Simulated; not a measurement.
Worked example: self-consistent single point of Na2SbAuF6 (P1, 10 atoms in the cell) in the unnamed code

Method of the run: PBE0, default PAW files made with PBE (plane waves; the unnamed code).

This input was run:

Input for the unnamed code:
```yaml
crystal:
  lattice:
    - [0.000000, 4.619285, 4.619285]
    - [4.619285, 0.000000, 4.619285]
    - [4.619285, 4.619285, 0.000000]
  atoms:
    - { symbol: Na, position: [0.751885, 0.762397, 0.721868] }
    - { symbol: Na, position: [0.260894, 0.235559, 0.260590] }
    - { symbol: Sb, position: [0.002946, -0.007459, 0.014038] }
    - { symbol: Au, position: [0.503454, 0.501130, 0.493068] }
    - { symbol: F, position: [0.780475, 0.237281, 0.238719] }
    - { symbol: F, position: [0.214487, 0.777574, 0.764740] }
    - { symbol: F, position: [0.224331, 0.762199, 0.227183] }
    - { symbol: F, position: [0.762866, 0.222478, 0.772075] }
    - { symbol: F, position: [0.232586, 0.227417, 0.785384] }
    - { symbol: F, position: [0.766077, 0.781425, 0.222336] }
basis:
  ecutwfc: 420.0 eV
kpoints:
  mp_grid:
    grid: [2, 2, 2]
    shift: [0.5, 0.5, 0.5]
hamiltonian:
  xc: pbe0
  pseudopotentials:
    kind: paw
scf:
  occupations:
    method: fixed
output:
  forces: true
  eigenvalues: true
  stress: true
```

The program printed (abridged):

```
WARN output.stress: scf.convergence.dr2_threshold = 1e-7 eV (the SCF's general default) is looser than the 1e-9 eV advised for a printed stress (1e-10 eV for …
WARN output.stress: scf.exx.energy_threshold = 1e-6 eV is looser than the 1e-7 eV advised for a stress under a hybrid functional (1e-8 eV for each atom of the …
WARN dft: RAYON_NUM_THREADS=1 ignored (pool sized by the plan → 1); use --threads N
Pseudopotentials: kind: paw
Pseudopotential: Na, paw, valence charge 9
Pseudopotential: Sb, paw, valence charge 15
Pseudopotential: Au, paw, valence charge 19
Pseudopotential: F, paw, valence charge 7
davidson cushion auto → on  (no smearing: the cushion is to keep the highest requested band from converging to the state above it …
Crystal: 10 atoms, lattice volume = 197.131 Å³
Basis set: ecut = 420 eV, 3839 PW (Γ), exchange–correlation on 90×90×90 points (8 copies of the dense FFT grid, shifted against one another)
Bands: 57, of which v1, the nominal top of the filled ones, is band 47 counted from 1 (46 counted from 0)
Symmetry: 1 space group operations
Space group: P1 (ITA 1), of the structure as read, at distance tolerance 5.8e-5 Å
k-points: 4 of 8 (time reversal used)
PAW frozen core: Na, regenerated for the run's functional, and the local potential with it
PAW frozen core: Sb, regenerated for the run's functional, and the local potential with it
PAW frozen core: Au, regenerated for the run's functional, and the local potential with it
PAW frozen core: F, regenerated for the run's functional, and the local potential with it
Initial density: superposition of atomic densities (neutral atoms: chi_scale 0, normalization atom), corrected by the library's trained network
Initial wavefunctions: pseudopotential atomic-orbital guess
Eigensolver: davidson
Functional: x = pbe(κ = 0.804, μ = 0.2195149727645171), c = pbe(β = 0.06672455060314922), warm-up for x = 0.75 pbe(κ = 0.804, μ = 0.2195149727645171) + 0.25 exact, c = pbe(β = 0.06672455060314922)
   [... inner SCF lines left out ...]
SCF 1 stopped early in 4 iterations: F = -27458.312237 eV  dr2 = 8.28e-5
Functional: x = 0.75 pbe(κ = 0.804, μ = 0.2195149727645171) + 0.25 exact, c = pbe(β = 0.06672455060314922)
Exchange kernel: α = 0.2500, full range, Wigner–Seitz truncation, v(0) = 4696.8675 eV·Å³, q-mesh 2×2×2, nearest image of the exchange supercell L = 13.07 Å, …
SCF 2 stopped early in 7 iterations: F = -27461.307819 eV  dr2 = 1.98e-5
hybrid outer 1: dexx = +7.738e-2 eV, tail = 2.22e-4 eV
Exchange kernel: α = 0.2500, full range, Wigner–Seitz truncation, v(0) = 4696.8675 eV·Å³, q-mesh 2×2×2, nearest image of the exchange supercell L = 13.07 Å, …
SCF 3 converged in 5 iterations: F = -27461.308345 eV  dr2 = 3.03e-9
hybrid outer 2: dexx = +4.236e-6 eV, tail = 7.19e-8 eV, Δε = 4.51e-3 eV (about 1.15e-4 eV left of the loop's levels), ΔF = 1.20e-2 eV/Å (tail 1.37e-3)
Exchange kernel: α = 0.2500, full range, Wigner–Seitz truncation, v(0) = 4696.8675 eV·Å³, q-mesh 2×2×2, nearest image of the exchange supercell L = 13.07 Å, …
SCF 4 converged in 2 iterations: F = -27461.308346 eV  dr2 = 2.25e-9
hybrid outer 3: dexx = +3.637e-9 eV, tail = 5.30e-9 eV, Δε = 2.80e-4 eV (about 8.82e-5 eV left of the loop's levels), ΔF = 4.36e-4 eV/Å (tail 2.39e-4)
hybrid SCF converged: 3 outer / 14 inner (+4 warm-up), last move |dexx| = 3.64e-9 eV, tail = 5.30e-9 eV
Stability not checked (fock_operator)
Free energy (F): -27461.308346 eV
Frozen-core exchange: fock
Harris-Foulkes:  -27461.308346 eV  (|F-HF|=1.34e-9)
Internal energy: -27461.308346 eV  (E = F + TS)
E sigma→0 (E₀):  -27461.308346 eV
Fermi energy:    3.114998 eV
--- Per-component energies (eV) ---
  E_band       = -1690.291202
  E_kinetic    = 2305.701020
  E_local      = -11944.583785  (includes V_loc(G=0)·N_el)
  E_nonlocal   = 1105.189453
  E_hartree    = 4772.057865
  E_xc         = -710.326728
  E_vxc        = -834.465722  (∫ρ·V_xc dr)
  E_exx        = -395.987501  (= α·E_x^exact, valence–valence)
  E_paw        = -15832.613541  (= ΣΔE_a)
  E_vpaw       = -1074.284809  (= ΣTr[D̂ρ^β])
  E_aug_tail   = 0.013450  (compensation charges beyond the density's cutoff)
  E_ewald      = -6758.639528
  E_core_change = -2.119053  (= ΣΔE_core)
  E_smearing   = -0.000000  (= −TS)
  E_closure    = 0.000002  (closes the sum)
  Σ components = -27461.308346   (vs F -27461.308346, Δ=0.00e0)
--- Forces (eV/Å), atoms counted from 1 ---
  atom   1  Na     0.07711713     0.07821696     0.10815471
  atom   2  Na    -0.07776603    -0.03389229    -0.05968581
  atom   3  Sb    -0.22090240    -1.78218605     0.58303602
  atom   4  Au     0.16445624     0.24523292    -0.11005895
  atom   5  F      0.21116642     0.17171842    -0.14866665
  atom   6  F     -0.20540228     0.08030648     0.09692749
  atom   7  F     -0.08256786     1.20440509    -0.19007286
  atom   8  F      0.06720377    -0.19609250     0.03083431
  atom   9  F     -0.12460825     0.09403042     0.43294172
  atom  10  F      0.19133338     0.13822912    -0.74337387
  max |Σ_I F_I| component: 3.61e-5 eV/Å
--- Stress (GPa, compression-positive) ---
       -0.760409      -0.269707      -0.268566
       -0.269707       1.028091      -0.178201
       -0.268566      -0.178201       0.733629
  P = ⅓ Tr σ = 0.3338 GPa (3.338 kbar)
  The stress holds the Pulay correction. Without it, at fixed plane waves, as pw.x and ABINIT print it: P = 0.1325 GPa
--- Band table (eV) ---
  k-point 0: bands = ["-103.8863", "-54.2876", "-54.2763", "-54.2711", "-54.2106", "-54.1919", "-28.6223", "-28.5626", "-28.4014", "-28.3976", "-28.3893", "-24.3816", "-24.3713", "-24.3634", "-24.3602", "-24.3542", "-24.3454", "-23.4449", [...]
  k-point 1: bands = ["-103.8863", "-54.2875", "-54.2763", "-54.2710", "-54.2106", "-54.1919", "-28.6223", "-28.5626", "-28.4014", "-28.3976", "-28.3893", "-24.3827", "-24.3714", "-24.3635", "-24.3603", "-24.3542", "-24.3458", "-23.4391", [...]
  k-point 2: bands = ["-103.8863", "-54.2875", "-54.2763", "-54.2710", "-54.2106", "-54.1919", "-28.6223", "-28.5626", "-28.4014", "-28.3976", "-28.3893", "-24.3818", "-24.3716", "-24.3637", "-24.3605", "-24.3545", "-24.3455", "-23.4378", [...]
  k-point 3: bands = ["-103.8863", "-54.2875", "-54.2762", "-54.2710", "-54.2106", "-54.1919", "-28.6223", "-28.5627", "-28.4014", "-28.3976", "-28.3893", "-24.3825", "-24.3715", "-24.3634", "-24.3604", "-24.3544", "-24.3456", "-23.4378", [...]
```

The run converged, with 18 iterations in all over 4 SCF loops.

The starting cell comes from a database of computed structures (which also holds hypothetical and non-ambient phases and stackings), without a prior relaxation at this level. Its atoms were displaced at random from the sites of space group no. 225. Spin-orbit coupling is off. Forces in this geometry exceed 1 eV/Å. The unnamed code's pressure includes its estimate of the finite-basis (Pulay) stress. The shifted mesh does not hold Γ, so a gap read on it misses any band edge there.

Cost on one core of a shared machine: roughly 3 min.
